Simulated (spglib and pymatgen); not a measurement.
```yaml
crystal:
  lattice:
    - [4.18565, 0.00000, 0.00000]
    - [-2.09282, 3.62488, 0.00000]
    - [0.00000, 0.00000, 15.90868]
  atoms:
    - { symbol: Y, position: [0.00000, 0.00000, 0.75000] }
    - { symbol: Y, position: [0.00000, 0.00000, 0.25000] }
    - { symbol: Y, position: [0.00000, 0.00000, 0.50000] }
    - { symbol: Y, position: [0.00000, 0.00000, 0.00000] }
    - { symbol: Zn, position: [0.66667, 0.33333, 0.85463] }
    - { symbol: Zn, position: [0.33333, 0.66667, 0.14537] }
    - { symbol: Zn, position: [0.33333, 0.66667, 0.35463] }
    - { symbol: Zn, position: [0.66667, 0.33333, 0.64537] }
    - { symbol: Ge, position: [0.66667, 0.33333, 0.11486] }
    - { symbol: Ge, position: [0.33333, 0.66667, 0.88514] }
    - { symbol: Ge, position: [0.33333, 0.66667, 0.61486] }
    - { symbol: Ge, position: [0.66667, 0.33333, 0.38514] }
```

Task: Write the same structure as an XYZ file.

Result: 
```xyz
12
Lattice="4.1856 0.0000 0.0000 -2.0928 3.6249 0.0000 0.0000 0.0000 15.9087" Properties=species:S:1:pos:R:3 pbc="T T T"
Y      0.0000     0.0000    11.9315
Y      0.0000     0.0000     3.9772
Y      0.0000     0.0000     7.9543
Y      0.0000     0.0000     0.0000
Zn     2.0928     1.2083    13.5960
Zn     0.0000     2.4166     2.3126
Zn     0.0000     2.4166     5.6417
Zn     2.0928     1.2083    10.2670
Ge     2.0928     1.2083     1.8273
Ge     0.0000     2.4166    14.0814
Ge     0.0000     2.4166     9.7816
Ge     2.0928     1.2083     6.1271
```

The structure is the DFT-relaxed one (GGA, GGA+U or r2SCAN) of Materials Project entry mp-13160. Worked out with spglib and pymatgen to 0.01 Å.
